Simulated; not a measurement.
# Nanostructures of C (graphene): hybrid gap against semilocal gap

Plane waves, PAW; PBE and HSE06 on the PBE geometry and mesh.

Films, wires, ribbons, tubes and dots with vacuum; gaps on the k-mesh of each run; no spin-orbit coupling. All 5 runs at hand. Cells whose bonds changed on relaxing are not counted.

```
cut as                                        PBE gap g (eV)  HSE06 gap (eV)   fit  residual
--------------------------------------------  --------------  --------------  ----  --------
armchair ribbon, 0.99 nm wide, H-ended edges            0.82            1.13  1.12      0.01
armchair ribbon, 0.62 nm wide, H-ended edges            1.14            1.55  1.53      0.02
armchair ribbon, 0.74 nm wide, H-ended edges            1.56            2.01  2.08     -0.07
armchair ribbon, 0.25 nm wide, H-ended edges            1.88            2.53  2.49      0.04
```

Least squares on these 4 rows with a + b·g gives a = 0.06329, b = 1.290; the standard error (residuals over rows less coefficients) is 0.056 eV.

One run of the series is withheld: armchair ribbon, 0.37 nm wide, H-ended edges, PBE gap g (eV) 2.46. What does the fit predict for it, and what does the run give?

The fit gives 3.24 eV; the run gives 3.11 eV. The fit is high by 0.13 eV, about 2 times its standard error. The row lies beyond the fitted range.
